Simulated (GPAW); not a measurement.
GPAW 25.7.0, DFT, PBE, plane waves, PAW datasets of gpaw-data 1.0.1: Li2S, atoms displaced (from the phase in space group 225, mp-1153), 3 atoms. Basis and mesh were picked for this test and aren't claimed converged.

| Item | Value |
|---|---|
| cell | 4.01, 4.01, 4.01 Å; 60, 60, 60° |
| distance to the nearest atom | 2.41 to 2.43 Å |
| task | scf |
| mode.name | pw |
| mode.ecut | 350 eV |
| xc | PBE |
| k mesh | 4×4×4 |
| kpts.gamma | true |
| occupations.name | fermi-dirac |
| occupations.width | 0.02 eV |
| convergence.density (electrons an electron) | 1e-05 |
| maxiter | 150 |
| parallel.kpt | 2 |
| parallel.band | 1 |
| parallel.domain | 1 |
| parallel.sl_auto | false |
| parallel.augment_grids | true |
| mixer.backend | pulay (default) |
| mixer.method | separate (default) |
| mixer.beta | 0.05 (default) |
| mixer.nmaxold | 5 (default) |
| mixer.weight | 50 (default) |
| convergence.eigenstates (eV² an electron) | 4e-08 (default) |
| convergence.energy (eV an electron) | 0.0005 (default) |
| k-points after symmetry (base settings) | 36 |
| bands (base settings) | 9 |
| electrons (base settings) | 8 |
| plane waves (base settings) | 700 |
| coarse grid (base settings) | 18*18*18 |
| symmetry operations (base settings) | 1 |

One run each.

All on 2 ranks. Base settings, kept where nothing else is said: eigensolver.name = dav (default), eigensolver.niter = 2 (default) (eigensolver.blocksize, basis not set). The settings tried:
- eigensolver.name = cg, eigensolver.niter = 4
- the base settings
- eigensolver.niter = 1
- basis = sz(dzp)
- eigensolver.name = rmm-diis, eigensolver.blocksize = 1, eigensolver.niter = 3 (default)
- eigensolver.niter = 4
- eigensolver.name = rmm-diis, eigensolver.niter = 5
- eigensolver.name = rmm-diis, eigensolver.niter = 3 (default)

### Question
Predict which of these converge in the fewest SCF iterations.

### Answer
Fewest SCF iterations: eigensolver.niter = 4 (15). Most among those that reach the base run's result: eigensolver.name = cg, eigensolver.niter = 4 (27); eigensolver.name = rmm-diis, eigensolver.blocksize = 1, eigensolver.niter = 3 (default) (25); eigensolver.name = rmm-diis, eigensolver.niter = 3 (default) (25). All converged.

| setting | SCF iterations | end |
|---|---|---|
| eigensolver.niter = 4 | 15 | converged |
| basis = sz(dzp) | 19 | converged |
| eigensolver.niter = 1 | 21 | converged |
| eigensolver.name = rmm-diis, eigensolver.niter = 5 | 22 | converged |
| the base settings | 23 | converged |
| eigensolver.name = rmm-diis, eigensolver.niter = 3 (default) | 25 | converged |
| eigensolver.name = rmm-diis, eigensolver.blocksize = 1, eigensolver.niter = 3 (default) | 25 | converged |
| eigensolver.name = cg, eigensolver.niter = 4 | 27 | converged |

An iteration's cost differs between solvers, so these counts don't give the time.
